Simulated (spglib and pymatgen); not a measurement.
**PrInPt: a form to analyse**

A powder of PrInPt is hexagonal.

Simulated powder pattern, Cu Kα, λ = 1.54184 Å (kinematic, ideal powder, no thermal factors, no anomalous dispersion; the 18 strongest lines at most, above 1 %, up to 2θ = 90°):

```csv
2θ (°),I/Imax (%)
22.84,20
25.82,11
32.02,68
34.74,100
35.21,33
40.11,44
41.98,43
45.16,25
46.65,10
54.09,10
58.52,15
61.97,25
63.18,12
64.55,33
74.16,9.2
76.59,10
81.01,12
83.33,7.4
```

**Question.** Index the lines and give the lattice centring and cell parameters.

**Answer.** Centring P, a = 7.7877 Å, b = 7.7877 Å, c = 4.0152 Å, α = 90.00°, β = 90.00°, γ = 120.00°. Lines: 22.84° (1 1 -2 0), 25.82° (1 0 -1 1), 32.02° (1 1 -2 1), 34.74° (2 0 -2 1), 35.21° (2 1 -3 0), 40.11° (3 0 -3 0), 41.98° (2 1 -3 1), 45.16° (0002), 46.65° (2 2 -4 0), 54.09° (3 1 -4 1), 58.52° (2 1 -3 2), 61.97° (3 0 -3 2), 63.18° (4 1 -5 0), 64.55° (3 2 -5 1), 74.16° (5 0 -5 1), 76.59° (2 0 -2 3), 81.01° (4 1 -5 2), 83.33° (5 1 -6 1). The structure behind the pattern has space group P-62m (No. 189); the lines alone need not fix it.

The structure is the DFT-relaxed one (GGA, GGA+U or r2SCAN) of Materials Project entry mp-1206016. By spglib and pymatgen, symprec 0.01 Å.
